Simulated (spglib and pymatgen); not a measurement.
```
CELL_PARAMETERS angstrom
      4.04213     0.00000     0.00000
     -2.02106     3.50059     0.00000
      0.00000     0.00000     8.03134
ATOMIC_POSITIONS crystal
  Ce 0.66667 0.33333 0.75000
  Ce 0.33333 0.66667 0.25000
  H  0.66667 0.33333 0.25000
  H  0.33333 0.66667 0.75000
  Se 0.00000 0.00000 0.00000
  Se 0.00000 0.00000 0.50000
```

Compute the reciprocal basis b1, b2, b3 (a_i·b_j = 2π δ_ij).

rows in 1/Å:
```
1.5544  0.8974  0.0000
0.0000  1.7949  0.0000
0.0000  0.0000  0.7823
```

Zone volume 2.183 Å⁻³.

How many irreducible k-points remain of a Γ-centred 12×12×6 mesh, with time reversal?

76 of 864.

Which high-symmetry points and path would a band plot use?

Several could match; the one computed here: the path of Hinuma et al. (seekpath, lattice type hP2): Γ–M, M–K, K–Γ, Γ–A, A–L, L–H, H–A, L–M, H–K.

| point | k1 | k2 | k3 |
|---|---|---|---|
| Γ | 0.0000 | 0.0000 | 0.0000 |
| M | 0.5000 | 0.0000 | 0.0000 |
| K | 0.3333 | 0.3333 | 0.0000 |
| A | 0.0000 | 0.0000 | 0.5000 |
| L | 0.5000 | 0.0000 | 0.5000 |
| H | 0.3333 | 0.3333 | 0.5000 |

Structure: Materials Project mp-24011, relaxed with DFT. Worked out with spglib and pymatgen to 0.01 Å.
